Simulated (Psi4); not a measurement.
Input for Psi4: SAPT0/aug-cc-pVDZ on C3H11As (a complex), monomers drawn apart or pushed together.

```
memory 1800 MB

molecule dimer {
0 1
As   -0.33782335   -0.14148633   -0.37311706
H     0.04429564    0.01413480   -1.84203338
H     0.72880487   -1.20703605   -0.14915932
H     0.60853676    0.97518613    0.05119282
--
0 1
C     0.69640611   -0.81979926    5.22411447
C     0.20706275   -0.26125485    3.89066315
C    -0.63800519    0.99917587    4.05075356
H     1.29871526   -1.71965850    5.08568317
H     1.30877900   -0.08658288    5.75495653
H    -0.14439036   -1.07733941    5.87298434
H    -0.37622446   -1.02549942    3.36843528
H     1.06791477   -0.04422213    3.25122921
H    -0.98560459    1.37454226    3.08674512
H    -1.51825658    0.80384887    4.66814248
H    -0.06661633    1.79546507    4.53421313
units angstrom
symmetry c1
no_reorient
no_com
}

set {
  basis aug-cc-pVDZ
  scf_type df
  freeze_core true
}

energy('sapt0')
```

It printed:

```
[...]
==> Input File <==

--------------------------------------------------------------------------
memory 1800 MB

molecule dimer {
0 1
As   -0.33782335   -0.14148633   -0.37311706
H     0.04429564    0.01413480   -1.84203338
H     0.72880487   -1.20703605   -0.14915932
H     0.60853676    0.97518613    0.05119282
--
0 1
C     0.69640611   -0.81979926    5.22411447
C     0.20706275   -0.26125485    3.89066315
C    -0.63800519    0.99917587    4.05075356
H     1.29871526   -1.71965850    5.08568317
H     1.30877900   -0.08658288    5.75495653
H    -0.14439036   -1.07733941    5.87298434
H    -0.37622446   -1.02549942    3.36843528
H     1.06791477   -0.04422213    3.25122921
H    -0.98560459    1.37454226    3.08674512
H    -1.51825658    0.80384887    4.66814248
H    -0.06661633    1.79546507    4.53421313
units angstrom
symmetry c1
no_reorient
no_com
}

set {
  basis aug-cc-pVDZ
  scf_type df
  freeze_core true
}

energy('sapt0')
--------------------------------------------------------------------------


   => Loading Basis Set <=

    Name: AUG-CC-PVDZ
    Role: ORBITAL
    Keyword: BASIS
    atoms 1         entry AS         line  3108 file aug-cc-pvdz.gbs
    atoms 2-4, 8-15 entry H          line    40 file aug-cc-pvdz.gbs
    atoms 5-7       entry C          line   182 file aug-cc-pvdz.gbs

   => Loading Basis Set <=

    Name: AUG-CC-PVDZ
    Role: ORBITAL
    Keyword: BASIS
    atoms 1         entry AS         line  3108 file aug-cc-pvdz.gbs
    atoms 2-4, 8-15 entry H          line    40 file aug-cc-pvdz.gbs
    atoms 5-7       entry C          line   182 file aug-cc-pvdz.gbs


  //>>>>>>>>>>>>>>>>>>>>>>>>>>>>>>>>>>>//
  //              Dimer HF             //
  //<<<<<<<<<<<<<<<<<<<<<<<<<<<<<<<<<<<//

   => Libint2 <=

    Primary   basis highest AM E, G, H:  7, 6, 3
    Auxiliary basis highest AM E, G, H:  7, 7, 4
    Onebody   basis highest AM E, G, H:  -, -, -
    Solid Harmonics ordering:            Gaussian


   => Loading Basis Set <=

    Name: AUG-CC-PVDZ
    Role: ORBITAL
    Keyword: BASIS
    atoms 1         entry AS         line  3108 file aug-cc-pvdz.gbs
    atoms 2-4, 8-15 entry H          line    40 file aug-cc-pvdz.gbs
    atoms 5-7       entry C          line   182 file aug-cc-pvdz.gbs


         ---------------------------------------------------------
                                   SCF
               by Justin Turney, Rob Parrish, Andy Simmonett
                          and Daniel G. A. Smith
                              RHF Reference
                        1 Threads,   1716 MiB Core
         ---------------------------------------------------------

  ==> Geometry <==

    Molecular point group: c1
    Full point group: C1

    Geometry (in Angstrom), charge = 0, multiplicity = 1:

       Center              X                  Y                   Z               Mass
    ------------   -----------------  -----------------  -----------------  -----------------
         AS          -0.337823350000    -0.141486330000    -0.373117060000    74.921594570000
         H            0.044295640000     0.014134800000    -1.842033380000     1.007825032230
         H            0.728804870000    -1.207036050000    -0.149159320000     1.007825032230
         H            0.608536760000     0.975186130000     0.051192820000     1.007825032230
         C            0.696406110000    -0.819799260000     5.224114470000    12.000000000000
         C            0.207062750000    -0.261254850000     3.890663150000    12.000000000000
         C           -0.638005190000     0.999175870000     4.050753560000    12.000000000000
         H            1.298715260000    -1.719658500000     5.085683170000     1.007825032230
         H            1.308779000000    -0.086582880000     5.754956530000     1.007825032230
         H           -0.144390360000    -1.077339410000     5.872984340000     1.007825032230
         H           -0.376224460000    -1.025499420000     3.368435280000     1.007825032230
         H            1.067914770000    -0.044222130000     3.251229210000     1.007825032230
         H           -0.985604590000     1.374542260000     3.086745120000     1.007825032230
         H           -1.518256580000     0.803848870000     4.668142480000     1.007825032230
         H           -0.066616330000     1.795465070000     4.534213130000     1.007825032230

  Running in c1 symmetry.

  Rotational constants: A =      0.26874  B =      0.01862  C =      0.01797 [cm^-1]
  Rotational constants: A =   8056.77162  B =    558.24447  C =    538.75105 [MHz]
  Nuclear repulsion =  220.003225214606829

  Charge       = 0
  Multiplicity = 1
  Electrons    = 62
  Nalpha       = 31
  Nbeta        = 31

  ==> Algorithm <==

  SCF Algorithm Type is DF.
  DIIS enabled.
  MOM disabled.
  Fractional occupation disabled.
  Guess Type is SAD.
  Energy threshold   = 1.00e-08
  Density threshold  = 1.00e-08
  Integral threshold = 1.00e-12

  ==> Primary Basis <==

  Basis Set: AUG-CC-PVDZ
    Blend: AUG-CC-
[...]
9.763254
     194A      9.784281   195A     18.436303   196A     18.483600
     197A     18.503875   198A     18.646910   199A     18.743537
     200A     35.801215   201A    117.653974   202A    117.775571
     203A    117.804124   204A    619.354588

    Final Occupation by Irrep:
              A
    DOCC [    13 ]
    NA   [    13 ]
    NB   [    13 ]

  @DF-RHF Final Energy:  -118.27636260588386

   => Energetics <=

    Nuclear Repulsion Energy =             82.6016107006968667
    One-Electron Energy =                -321.4633898835271566
    Two-Electron Energy =                 120.5854165769464146
    Total Energy =                       -118.2763626058838611

Computation Completed


Properties will be evaluated at   0.000000,   0.000000,   0.000000 [a0]

Properties computed using the SCF density matrix


 Multipole Moments:

 ------------------------------------------------------------------------------------
     Multipole            Electronic (a.u.)      Nuclear  (a.u.)        Total (a.u.)
 ------------------------------------------------------------------------------------

 L = 1.  Multiply by 2.5417464519 to convert [e a0] to [Debye]
 Dipole X            :         -4.1073911            4.1141203            0.0067293
 Dipole Y            :          0.8755886           -0.8895235           -0.0139349
 Dipole Z            :       -216.6219975          216.5920490           -0.0299485
 Magnitude           :                                                    0.0337102

 ------------------------------------------------------------------------------------

  Constructing Basis Sets for SAPT...

   => Loading Basis Set <=

    Name: (AUG-CC-PVDZ AUX)
    Role: RIFIT
    Keyword: DF_BASIS_SAPT
    atoms 1         entry AS         line   830 file aug-cc-pvdz-ri.gbs
    atoms 2-4, 8-15 entry H          line    30 file aug-cc-pvdz-ri.gbs
    atoms 5-7       entry C          line   112 file aug-cc-pvdz-ri.gbs

   => Loading Basis Set <=

    Name: (AUG-CC-PVDZ AUX)
    Role: JKFIT
    Keyword: DF_BASIS_ELST
    atoms 1         entry AS         line  1158 file aug-cc-pvdz-jkfit.gbs
    atoms 2-4, 8-15 entry H          line    70 file aug-cc-pvdz-jkfit.gbs
    atoms 5-7       entry C          line   154 file aug-cc-pvdz-jkfit.gbs


  //>>>>>>>>>>>>>>>>>>>>>>>>>>>>>>>>>>>//
  //               SAPT0               //
  //<<<<<<<<<<<<<<<<<<<<<<<<<<<<<<<<<<<//



        SAPT0
    Ed Hohenstein
     6 June 2009

      Orbital Information
  --------------------------
    NSO        =       204
    NMO        =       204
    NRI        =       599
    NRI (Elst) =       804
    NOCC A     =        18
    NOCC B     =        13
    FOCC A     =         9
    FOCC B     =         3
    NVIR A     =       186
    NVIR B     =       191

    Elst10,r            =    -0.000250326316 [Eh]
    Exch10              =     0.000548956924 [Eh]
    Exch10 (S^2)        =     0.000548773313 [Eh]

    Maxiter = 50
    CPHF R converge = 1.000000E-08

    Iter     Energy [mEh]          dE [mEh]         Residual      Time [s]
       1      -0.04811142       0.048111420     7.257421e-04             1
       2      -0.05787906       0.009767637     9.462683e-05             1
       3      -0.05760061      -0.000278451     2.648304e-05             1
       4      -0.05759293      -0.000007673     7.732699e-06             1
       5      -0.05760694       0.000014008     1.576010e-06             1
       6      -0.05760600      -0.000000939     3.994106e-07             1
       7      -0.05760549      -0.000000509     9.249309e-08             1
       8      -0.05760564       0.000000144     1.745587e-08             1
       9      -0.05760562      -0.000000017     3.190484e-09             2

    CHF Iterations converged

    Maxiter = 50
    CPHF R converge = 1.000000E-08

    Iter     Energy [mEh]          dE [mEh]         Residual      Time [s]
       1      -0.06809072       0.068090718     8.959566e-04             0
       2      -0.07806832       0.009977597     2.192798e-04             0
       3      -0.07847733       0.000409016     5.647458e-05             0
       4      -0.07825820      -0.000219132     1.489691e-05             0
       5      -0.07824780      -0.000010399     3.474999e-06             0
       6      -0.07825991       0.000012110     6.757433e-07             0
       7      -0.07825935      -0.000000562     2.028461e-07             0
       8      -0.07825896      -0.000000387     4.534420e-08             1
       9      -0.07825901       0.000000044     9.620687e-09             1

    CHF Iterations converged

    Ind20,r (A<-B)      =    -0.000057605620 [Eh]
    Ind20,r (B<-A)      =    -0.000078259005 [Eh]
    Ind20,r             =    -0.000135864626 [Eh]
    Exch-Ind20,r (A<-B) =     0.000054064307 [Eh]
    Exch-Ind20,r (B<-A) =     0.000060794780 [Eh]
    Exch-Ind20,r        =     0.000114859087 [Eh]
    Disp20              =    -0.001735283483 [Eh]
    Disp20 (SS)         =    -0.000867641741 [Eh]
    Disp20 (OS)         =    -0.000867641741 [Eh]
    Exch-Disp20         =     0.000073353315 [Eh]
    Exch-Disp20 (SS)    =     0.000050449424 [Eh]
    Exch-Disp20 (OS)    =     0.000022903891 [Eh]

    SAPT Results
  --------------------------------------------------------------------------------------------------------
    Electrostatics                 -0.25032632 [mEh]      -0.15708214 [kcal/mol]      -0.65723165 [kJ/mol]
      Elst10,r                     -0.25032632 [mEh]      -0.15708214 [kcal/mol]      -0.65723165 [kJ/mol]

    Exchange                        0.54895692 [mEh]       0.34447567 [kcal/mol]       1.44128620 [kJ/mol]
      Exch10                        0.54895692 [mEh]       0.34447567 [kcal/mol]       1.44128620 [kJ/mol]
      Exch10(S^2)                   0.54877331 [mEh]       0.34436045 [kcal/mol]       1.44080413 [kJ/mol]

    Induction                      -0.06094412 [mEh]      -0.03824301 [kcal/mol]      -0.16000877 [kJ/mol]
      Ind20,r                      -0.13586463 [mEh]      -0.08525634 [kcal/mol]      -0.35671253 [kJ/mol]
      Exch-Ind20,r                  0.11485909 [mEh]       0.07207516 [kcal/mol]       0.30156249 [kJ/mol]
      delta HF,r (2)               -0.03993858 [mEh]      -0.02506184 [kcal/mol]      -0.10485874 [kJ/mol]

    Dispersion                     -1.66193017 [mEh]      -1.04287692 [kcal/mol]      -4.36339705 [kJ/mol]
      Disp20                       -1.73528348 [mEh]      -1.08890683 [kcal/mol]      -4.55598616 [kJ/mol]
      Exch-Disp20                   0.07335332 [mEh]       0.04602990 [kcal/mol]       0.19258910 [kJ/mol]
      Disp20 (SS)                  -0.86764174 [mEh]      -0.54445341 [kcal/mol]      -2.27799308 [kJ/mol]
      Disp20 (OS)                  -0.86764174 [mEh]      -0.54445341 [kcal/mol]      -2.27799308 [kJ/mol]
      Exch-Disp20 (SS)              0.05044942 [mEh]       0.03165749 [kcal/mol]       0.13245495 [kJ/mol]
      Exch-Disp20 (OS)              0.02290389 [mEh]       0.01437241 [kcal/mol]       0.06013416 [kJ/mol]

  Total HF                          0.23768648 [mEh]       0.14915052 [kcal/mol]       0.62404578 [kJ/mol]
  Total SAPT0                      -1.42424368 [mEh]      -0.89372640 [kcal/mol]      -3.73935128 [kJ/mol]

  Special recipe for scaled SAPT0 (see Manual):
    Electrostatics sSAPT0          -0.25032632 [mEh]      -0.15708214 [kcal/mol]      -0.65723165 [kJ/mol]
    Exchange sSAPT0                 0.54895692 [mEh]       0.34447567 [kcal/mol]       1.44128620 [kJ/mol]
    Induction sSAPT0               -0.06082879 [mEh]      -0.03817065 [kcal/mol]      -0.15970598 [kJ/mol]
    Dispersion sSAPT0              -1.66185651 [mEh]      -1.04283071 [kcal/mol]      -4.36320368 [kJ/mol]
  Total sSAPT0                     -1.42405470 [mEh]      -0.89360782 [kcal/mol]      -3.73885510 [kJ/mol]
  --------------------------------------------------------------------------------------------------------



*** Psi4 exiting successfully. Buy a developer a beer!
```

The run finished.

Cost: around 28 core-seconds (rough).
